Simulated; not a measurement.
CCl2F2, charge -1, doublet, at the geometry of the source list (a state made from the parent by changing its charge; the spin is typed, not shown lowest) (a gas-phase anion, which may not be bound at this level); the program with B3LYP/6-31G*.

The input:
Input for the program:
```yaml
crystal:
  periodic: [false, false, false]
  atoms:
    - {symbol: F, position_ang: [-0.06370000, -0.92590000, -1.02210000]}
    - {symbol: C, position_ang: [-0.00730000, -0.08000000, 0.00410000]}
    - {symbol: F, position_ang: [-0.09460000, -0.81350000, 1.11140000]}
    - {symbol: Cl, position_ang: [-1.37300000, 1.04080000, -0.07470000]}
    - {symbol: Cl, position_ang: [1.53870000, 0.77860000, -0.01870000]}
basis:
  gaussian:
    orbitals: 6-31G*
hamiltonian:
  xc: b3lyp
total_charge: -1
magnetization: {spin_polarized: true, initial_magnetization: 1}
scf: {lower_state_search: light}
```

Question: What does the program print? Leave out banner, timings and long lists.

Answer: 
```
Functional definition: B3LYP
730 factors; integrals over basis functions are off by at most 7.5e-4 eV
mean field evaluation 1: about -31511.3246 eV, gradient 2.1e1 eV
mean field evaluation 2: about -31508.9941 eV, gradient 3.2e1 eV
mean field evaluation 4: about -31513.4071 eV, gradient 1.6e0 eV
mean field evaluation 8: about -31513.5294 eV, gradient 8.8e-2 eV
mean field evaluation 16: about -31513.5295 eV, gradient 9.4e-5 eV
mean field -31513.52945381 eV, -1158.1008467900 hartree, gradient 2.2e-5 eV, S^2 0.752371; 0 other end points of the search recorded, 0 dependent functions left out
reference -31513.52965703 eV, -1158.1008542581 hartree; 30, 29 occupied and 53, 54 virtual orbitals, 730 factors
Total energy: -31513.52965703 eV, -1158.1008542581 hartree
```
